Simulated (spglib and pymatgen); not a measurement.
```
CELL_PARAMETERS angstrom
      0.00000     5.20328     5.20328
      5.20328     0.00000     5.20328
      5.20328     5.20328     0.00000
ATOMIC_POSITIONS crystal
  Hg 0.62500 0.62500 0.62500
  Hg 0.12500 0.62500 0.62500
  Hg 0.62500 0.62500 0.12500
  Hg 0.62500 0.12500 0.62500
  Sb 0.12500 0.62500 0.12500
  Sb 0.12500 0.12500 0.12500
  Sb 0.62500 0.12500 0.12500
  Sb 0.12500 0.12500 0.62500
  O  0.80512 0.80512 0.19488
  O  0.05512 0.05512 0.44488
  O  0.19488 0.19488 0.80512
  O  0.44488 0.44488 0.05512
  O  0.19488 0.80512 0.80512
  O  0.44488 0.05512 0.05512
  O  0.80512 0.19488 0.19488
  O  0.05512 0.44488 0.44488
  O  0.80512 0.19488 0.80512
  O  0.05512 0.44488 0.05512
  O  0.19488 0.80512 0.19488
  O  0.44488 0.05512 0.44488
  O  0.50000 0.50000 0.50000
  O  0.75000 0.75000 0.75000
```

Q: Compute the reciprocal basis b1, b2, b3 (a_i·b_j = 2π δ_ij).

A: rows in 1/Å:
```
-0.6038   0.6038   0.6038
 0.6038  -0.6038   0.6038
 0.6038   0.6038  -0.6038
```

Zone volume 0.8804 Å⁻³.

Q: How many irreducible k-points remain of a Γ-centred 6×6×6 mesh, with time reversal?

A: 16 of 216.

Q: Give a standard band path and its points in this reciprocal basis.

A: One answer among several that fit: the path of Hinuma et al. (seekpath, lattice type cF2): Γ–X, X–U, K–Γ, Γ–L, L–W, W–X.

```
point      k1      k2      k3
-----  ------  ------  ------
Γ      0.0000  0.0000  0.0000
X      0.5000  0.0000  0.5000
U      0.6250  0.2500  0.6250
K      0.3750  0.3750  0.7500
L      0.5000  0.5000  0.5000
W      0.5000  0.2500  0.7500
```

Coordinates from mp-557697 of the Materials Project (computed, not measured). By spglib and pymatgen, symprec 0.01 Å.
